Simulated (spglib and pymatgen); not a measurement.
Space group I4mm (No. 107); a = 4.6002 Å, b = 4.6002 Å, c = 12.5025 Å, α = 90.00°, β = 90.00°, γ = 90.00°

```tsv
atom	site	symmetry	x	y	z
Sr	2a	4mm	0.0000	0.0000	0.9979
In	4b	2mm.	0.0000	0.5000	0.2310
In	2a	4mm	0.0000	0.0000	0.3830
Au	2a	4mm	0.0000	0.0000	0.5988
```

All In atoms are moved by 0.15 Å along [111], the rest is kept.

Problem. Which space group has the crystal after this change?

Solution. Monoclinic, point group m (order 2, from 8), Pearson symbol mS10. (No energy is implied.) Sites in one of the equivalent settings:

Space group Cm (No. 8); a = b = 6.5057 Å, c = 7.0469 Å, α = γ = 90.00°, β = 117.49°

```tsv
atom	site	symmetry	x	y	z
Sr	2a	m	0.4979	0.5000	0.9958
In	4b	1	0.4810	0.2500	0.4833
In	2a	m	0.3830	0.0000	0.7873
Au	2a	m	0.0988	0.5000	0.1977
```

Structure: Materials Project mp-1218236, relaxed with DFT. Worked out with spglib and pymatgen to 0.01 Å.
